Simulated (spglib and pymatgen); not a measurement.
This cell was written in a non-standard basis with a shifted origin.

```
Cr2(NiB2)3
1.0
    2.15031    -2.88330    -9.95996
   -8.17395     0.66660    18.38255
   -7.55252     3.53712    18.55478
B Cr Ni
6 2 3
Direct
  0.05792   0.73086   0.64223
  0.05792   0.49766   0.14223
  0.05792   0.86646   0.14223
  0.05792   0.41186   0.14223
  0.05792   0.18026   0.64223
  0.05792   0.04546   0.14223
  0.05792   0.45506   0.64223
  0.05792   0.07146   0.64223
  0.05792   0.15376   0.14223
  0.05792   0.76096   0.14223
  0.05792   0.83746   0.64223
```

Q: What is the symmetry of this crystal? Give space group, standard cell and sites.

A: Orthorhombic, point group mm2, Pearson symbol oS22; the primitive cell holds 11 atoms. Sites, in one of the equivalent choices of origin:

Space group Amm2 (No. 38); a = 2.942 Å, b = 2.959 Å, c = 20.129 Å, α = β = γ = 90.00°

```json
[
 {"atom": "Cr", "site": "2a", "symmetry": "mm2", "x": "0.0000", "y": "0.0000", "z": "0.9995"},
 {"atom": "Cr", "site": "2a", "symmetry": "mm2", "x": "0.0000", "y": "0.0000", "z": "0.6159"},
 {"atom": "Ni", "site": "2a", "symmetry": "mm2", "x": "0.0000", "y": "0.0000", "z": "0.3819"},
 {"atom": "Ni", "site": "2b", "symmetry": "mm2", "x": "0.5000", "y": "0.5000", "z": "0.3054"},
 {"atom": "Ni", "site": "2b", "symmetry": "mm2", "x": "0.5000", "y": "0.5000", "z": "0.6982"},
 {"atom": "B", "site": "2b", "symmetry": "mm2", "x": "0.5000", "y": "0.5000", "z": "0.0421"},
 {"atom": "B", "site": "2b", "symmetry": "mm2", "x": "0.5000", "y": "0.5000", "z": "0.9563"},
 {"atom": "B", "site": "2a", "symmetry": "mm2", "x": "0.0000", "y": "0.0000", "z": "0.7247"},
 {"atom": "B", "site": "2a", "symmetry": "mm2", "x": "0.0000", "y": "0.0000", "z": "0.2753"},
 {"atom": "B", "site": "2b", "symmetry": "mm2", "x": "0.5000", "y": "0.5000", "z": "0.4109"},
 {"atom": "B", "site": "2b", "symmetry": "mm2", "x": "0.5000", "y": "0.5000", "z": "0.5899"}
]
```

The structure is the DFT-relaxed one (GGA, GGA+U or r2SCAN) of Materials Project entry mp-1226092. Analysis: spglib and pymatgen, 0.01 Å.
